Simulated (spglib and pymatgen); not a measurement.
# Ca5Sb3: a form to analyse

An unreduced description of a crystal follows.

```cif
data_Ca20Sb12
_chemical_formula_sum 'Ca20 Sb12'
_space_group_name_H-M_alt 'P 1'
_space_group_IT_number 1
_cell_length_a 15.83188
_cell_length_b 15.09533
_cell_length_c 17.87588
_cell_angle_alpha 32.387
_cell_angle_beta 76.245
_cell_angle_gamma 48.304
loop_
_space_group_symop_operation_xyz
  'x, y, z'
loop_
_atom_site_label
_atom_site_type_symbol
_atom_site_fract_x
_atom_site_fract_y
_atom_site_fract_z
_atom_site_occupancy
Ca1 Ca 0.54603 0.25634 0.94322 1
Ca2 Ca 0.47609 0.89622 0.87328 1
Ca3 Ca 0.89211 0.34477 0.08140 1
Ca4 Ca 0.36741 0.81623 0.26460 1
Ca5 Ca 0.89211 0.92897 0.49720 1
Ca6 Ca 0.11979 0.23381 0.80908 1
Ca7 Ca 0.46587 0.90644 0.36306 1
Ca8 Ca 0.41518 0.24065 0.81237 1
Ca9 Ca 0.95974 0.69609 0.85693 1
Ca10 Ca 0.73651 0.50037 0.42580 1
Ca11 Ca 0.06001 0.93103 0.95720 1
Ca12 Ca 0.05216 0.46669 0.44935 1
Ca13 Ca 0.11979 0.81801 0.22488 1
Ca14 Ca 0.27539 0.66241 0.88048 1
Ca15 Ca 0.95189 0.23175 0.34908 1
Ca16 Ca 0.59672 0.92213 0.49391 1
Ca17 Ca 0.53581 0.26656 0.43300 1
Ca18 Ca 0.73651 0.08457 0.84160 1
Ca19 Ca 0.64449 0.34655 0.04168 1
Ca20 Ca 0.27539 0.07821 0.46468 1
Sb1 Sb 0.73871 0.77486 0.39791 1
Sb2 Sb 0.94462 0.46963 0.84181 1
Sb3 Sb 0.73871 0.29888 0.87389 1
Sb4 Sb 0.61519 0.52190 0.27439 1
Sb5 Sb 0.27319 0.38792 0.90837 1
Sb6 Sb 0.39671 0.11686 0.55591 1
Sb7 Sb 0.27319 0.86390 0.43239 1
Sb8 Sb 0.61519 0.04592 0.75037 1
Sb9 Sb 0.39671 0.64088 0.03189 1
Sb10 Sb 0.91346 0.50079 0.31065 1
Sb11 Sb 0.09844 0.66199 0.99563 1
Sb12 Sb 0.06728 0.69315 0.46447 1
```

### Question
What is the symmetry of this crystal? Give space group, standard cell and sites.

### Answer
Orthorhombic, point group mmm, Pearson symbol oP32; the primitive cell holds 32 atoms. Sites, in one of the equivalent choices of origin:

Space group Pnma (No. 62); a = 12.6083 Å, b = 9.5749 Å, c = 8.3005 Å, α = β = γ = 90.00°

| atom | site | symmetry | x | y | z |
|---|---|---|---|---|---|
| Ca | 8d | 1 | 0.0778 | 0.5421 | 0.3084 |
| Ca | 4c | .m. | 0.2723 | 0.2500 | 0.1815 |
| Ca | 4c | .m. | 0.2078 | 0.2500 | 0.6537 |
| Ca | 4c | .m. | 0.4949 | 0.2500 | 0.4650 |
| Sb | 8d | 1 | 0.1710 | 0.0120 | 0.9382 |
| Sb | 4c | .m. | 0.0156 | 0.2500 | 0.4231 |

The structure is the DFT-relaxed one (GGA, GGA+U or r2SCAN) of Materials Project entry mp-17564. Worked out with spglib and pymatgen to 0.01 Å.
